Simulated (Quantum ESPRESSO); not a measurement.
**Rb$_{2}$LiYBr$_{6}$ (changed cell): field gradients at the nuclei**

```yaml
crystal:
  lattice:
    - [0.00000, 5.55035, 5.55035]
    - [5.55035, 0.00000, 5.55035]
    - [5.55035, 5.55035, 0.00000]
  atoms:
    - { symbol: Rb, position: [0.75000, 0.75000, 0.75000] }
    - { symbol: Rb, position: [0.25000, 0.25000, 0.25000] }
    - { symbol: Li, position: [0.50000, 0.50000, 0.50000] }
    - { symbol: Y, position: [0.00000, 0.00000, 0.00000] }
    - { symbol: Br, position: [0.74457, 0.25543, 0.25543] }
    - { symbol: Br, position: [0.25543, 0.74457, 0.74457] }
    - { symbol: Br, position: [0.25543, 0.74457, 0.25543] }
    - { symbol: Br, position: [0.74457, 0.25543, 0.74457] }
    - { symbol: Br, position: [0.25543, 0.25543, 0.74457] }
    - { symbol: Br, position: [0.74457, 0.74457, 0.25543] }
```
The cell was made here from a computed Materials Project entry: Br5 and its equivalents moved by 0.04 Å along (1.00, 0.00, 0.00), space group kept. The parent is Rb2LiYBr6 in Fm-3m; whether this form has been observed was not checked. Stability against distortions was not tested. The run has no spin polarisation.

Convention: |Vzz| is the largest principal value, η_Q = (Vxx − Vyy)/Vzz, |C_Q| = |eQVzz/h|. Cores are frozen. Against all-electron runs on small test molecules, this scheme's |Vzz| missed by −5 % on Br.

Quadrupole moments taken as inputs (sizes, barn, from the tables of PySCF and pymatgen): ⁸⁵Rb 0.276, ⁷Li 0.0401, ⁷⁹Br 0.313.

What do the calculations give at each independent site (field gradients by PBE PAW (JTH datasets; density from pw.x of a modified build of Quantum ESPRESSO, gradients reconstructed from it by a script), 20 Ha, k-mesh 4×4×4 through Γ)?


```csv
site,site symmetry,Vzz (10²¹ V/m²),η_Q,∣C_Q∣ (MHz)
"Rb (atoms 1, 2)",-43m,0,–,0 (⁸⁵Rb)
Li (atom 3),m-3m,0,–,0 (⁷Li)
Y (atom 4),m-3m,0,–,–
"Br (atoms 5, 6, 7, 8, 9, 10)",4mm,11.84,0.00,89.6 (⁷⁹Br)
```
